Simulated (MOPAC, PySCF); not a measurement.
CH2S, SMILES `[CH]S` (H–C–S–H torsion 0°), neutral singlet in the gas phase. 

Cartesian coordinates (Å):
SMILES: [CH]S
```xyz
4

C     -0.8880     0.4797     0.0024
S      0.7282     0.6626     0.0051
H     -1.1958    -0.5714    -0.0049
H      1.3556    -0.5709    -0.0026
```
Charge 0, multiplicity 1.

All levels are single points at this geometry (B3LYP-D3(BJ)/def2-TZVP); Pople sets use spherical d functions. Orbital energies aren't observables, and empty levels follow the basis.

| level | HOMO (eV) | LUMO (eV) | gap (eV) | dipole (D) | vertical IE, Delta-SCF (eV) |
|---|---|---|---|---|---|
| B3LYP-D3(BJ)/def2-TZVP in PySCF | -6.66 | -2.55 | 4.11 | 2.68 | – |
| B3LYP/3-21G in PySCF | -6.02 | -2.18 | 3.84 | 2.99 | – |
| B3LYP/6-311+G** in PySCF | -6.63 | -2.56 | 4.07 | 2.98 | – |
| B3LYP/6-31G* in PySCF | -6.28 | -2.14 | 4.14 | 2.63 | 9.13 |
| B3LYP/LANL2DZ in PySCF | -6.21 | -2.45 | 3.75 | 3.33 | – |
| BP86/6-31G* in PySCF | -5.26 | -3.15 | 2.10 | 2.58 | – |
| PBE/6-31G* in PySCF | -5.13 | -3.07 | 2.06 | 2.60 | 9.00 |
| SVWN5/6-31G* in PySCF | -5.12 | -3.25 | 1.86 | 2.69 | 9.13 |
| HF/6-31G* in PySCF | -10.10 | 2.36 | 12.45 | 2.78 | – |
| HF/STO-3G in PySCF | -7.42 | 7.02 | 14.44 | 2.46 | – |
| AM1 in MOPAC | -9.47 | -0.30 | 9.17 | 2.71 | – |
| PM6 in MOPAC | -9.70 | -0.26 | 9.44 | 2.98 | – |
| PM7 in MOPAC | -9.75 | -0.45 | 9.30 | 3.01 | – |
